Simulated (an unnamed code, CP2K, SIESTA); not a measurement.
ScIr₂ (P1, 6 atoms in the cell) computed with different codes at matched settings

Self-consistent single point.

```
ScIr2
1.0
    0.00000     3.68674     3.68674
    3.68674     0.00000     3.68674
    3.68674     3.68674     0.00000
Sc Ir
2 4
Cartesian
  5.52045   5.54668   5.52232
  3.70093   3.71275   3.70054
  2.74703   0.91030   2.77232
  0.94424   0.87251   0.91255
  0.91904   2.76083   2.77347
  2.75864   2.78726   0.90913
```

Shared settings, as the unnamed code writes them: kpoints.mp_grid.grid = 4 4 4; scf.occupations.method = fermi_dirac; scf.occupations.width = 0.0073 Ry. Potentials and cutoffs stand in the table.

```
code                                                                                                                            model  pressure (GPa)  largest force (eV/Å)       cutoff
------  -----------------------------------------------------------------------------------------------------------------------------  --------------  --------------------  -----------
unnamed                                                                                               PBEsol, PAW files made with PBE           -4.25                 0.701      30.9 Ry
SIESTA  GGA PBEsol, numerical atomic orbitals TZP, PseudoDojo PBEsol standard norm-conserving potentials (rewritten from UPF to PSML)           -4.37                 0.913  grid 400 Ry
CP2K                                                       PBEsol, GPW, DZVP-MOLOPT-SR-GTH basis, GTH-PBE potentials (GTH_POTENTIALS)           -4.41                 0.713  grid 600 Ry
```

Size of the force on each atom (eV/Å): Sizes of forces hide their directions.

| code | Sc1 | Sc2 | Ir3 | Ir4 | Ir5 | Ir6 |
|---|---|---|---|---|---|---|
| unnamed code | 0.154 | 0.176 | 0.265 | 0.542 | 0.519 | 0.701 |
| SIESTA | 0.165 | 0.182 | 0.355 | 0.700 | 0.671 | 0.913 |
| CP2K | 0.159 | 0.181 | 0.274 | 0.551 | 0.532 | 0.713 |

On the unnamed code's run: spin-orbit coupling is off. Spin polarisation is off.

The spread over the programs that give each value: pressure within 0.16 GPa; largest force within 0.212 eV/Å.

SIESTA and CP2K use small atom-centred bases, whose incompleteness enters pressures, forces and empty levels differently from a plane-wave cutoff. The unnamed code's pressure is given at a fixed set of plane waves, as the other plane-wave codes print theirs; with its correction for the finite basis it is -4.20 GPa.

The starting cell comes from a database of computed structures (which also holds hypothetical and non-ambient phases and stackings), without a prior relaxation at this level. Its atoms were displaced at random from the sites of space group no. 227.

Keys are those of the unnamed code.
